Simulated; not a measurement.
Breaking a bond: CH₂O₂, SMILES O=CO. The O1–H5 bond (O1 also carries C; H5 carries nothing else) is varied alone, starting from the PBE0/def2-TZVP optimised geometry.

UCCSD(T) = CCSD(T) on UHF/cc-pVTZ, frozen core run with an electronic-structure code; RHF/cc-pVTZ; MRCISD+Q = FIC MRCISD+Q on CASSCF(2,2)/cc-pVTZ, frozen core.

Energies relative to the lowest point of each curve near equilibrium, in mEh:

| R / Å | UCCSD(T) | RHF |
|---|---|---|
| 0.83 | 24.5 | 19.2 |
| 0.87 | 11.1 | 7.3 |
| 0.91 | 3.5 | 1.3 |
| 0.97 | 0.0 | 0.2 |
| 1.00 | 0.9 | 2.3 |
| 1.05 | 5.1 | 8.6 |
| 1.21 | 32.0 | 42.8 |
| 1.44 | 80.7 | 102.8 |
| 1.58 | 109.0 | 137.7 |
| 1.95 | 165.1 | 215.1 |
| 2.36 | 187.6 | 276.6 |
| 3.40 | 191.4 | 360.0 |

### Question
Estimate the MRCISD+Q values at these points.

### Answer
0.83: 23.9; 0.87: 10.7; 0.91: 3.3; 0.97: 0.0; 1.00: 1.0; 1.05: 5.4; 1.21: 33.0; 1.44: 82.2; 1.58: 109.4; 1.95: 159.7; 2.36: 182.1; 3.40: 190.2 (mEh).

The unrestricted determinant behind UCCSD(T) is spin-contaminated at 1.44 to 3.40 Å (<S²> up to 1.0, against 0.00 for a pure singlet). The restricted form behind RHF keeps the bonding electrons paired and can't separate into open-shell fragments.
